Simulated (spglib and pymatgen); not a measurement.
# Ti₂FeS₄: a form to analyse

Space group C2/m (No. 12); a = 12.8506 Å, b = 3.3622 Å, c = 5.9079 Å, α = γ = 90.00°, β = 116.87°

| atom | site | symmetry | x | y | z |
|---|---|---|---|---|---|
| Ti | 4i | m | 0.2551 | 0.0000 | 0.2449 |
| Fe | 2a | 2/m | 0.0000 | 0.0000 | 0.0000 |
| S | 4i | m | 0.1186 | 0.0000 | 0.7935 |
| S | 4i | m | 0.1236 | 0.5000 | 0.2910 |

### Question
List the spots of the zero-order Laue zone for the beam along [111].

### Answer
one of each Friedel pair, out to 0.99 1/Å (kinematic intensities, thin crystal, no double diffraction; above 0.5 % of the strongest):

```
hkl      g (1/Å)  d (Å)  I (%)
-------  -------  -----  -----
1 -1 0     0.310  3.226     37
2 0 -2     0.339  2.954     53
1 1 -2     0.458  2.181     29
3 -1 -2    0.460  2.176    5.0
2 -2 0     0.620  1.613    6.7
4 0 -4     0.677  1.477     28
0 2 -2     0.706  1.417    100
4 -2 -2    0.707  1.414     19
3 1 -4     0.744  1.344     21
5 -1 -4    0.745  1.342    2.9
2 2 -4     0.917  1.091     12
6 -2 -4    0.919  1.088     47
3 -3 0     0.930  1.075    7.8
1 -3 2     0.989  1.011    3.7
5 -3 -2    0.990  1.010    8.5
```

Coordinates from mp-9942 of the Materials Project (computed, not measured). (spglib and pymatgen; tolerance 0.01 Å.)
